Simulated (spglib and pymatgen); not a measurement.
## Mg2FeH6: one structure

Mg$_{2}$FeH$_{6}$: cubic, a = 6.3551 Å, b = 6.3551 Å, c = 6.3551 Å, α = 90.00°, β = 90.00°, γ = 90.00°.

### Question
Give the spacings of the planes (3 -2 0) and (2 -1 0) and the angle between them.

### Answer
d(3 -2 0) = 1.763 Å, d(2 -1 0) = 2.842 Å, angle between normals 7.1°; both lie in the zone [001].

### Question
Give the spacings of the planes (232) and (3 -2 0) and the angle between them.

### Answer
d(232) = 1.541 Å, d(3 -2 0) = 1.763 Å, angle between normals 90.0°; both lie in the zone [4 6 -13].

### Question
Give the spacings of the planes (-1 2 3) and (201) and the angle between them.

### Answer
d(-1 2 3) = 1.698 Å, d(201) = 2.842 Å, angle between normals 83.1°; both lie in the zone [2 7 -4].

The structure is the DFT-relaxed one (GGA, GGA+U or r2SCAN) of Materials Project entry mp-23804. Worked out with spglib and pymatgen to 0.01 Å.
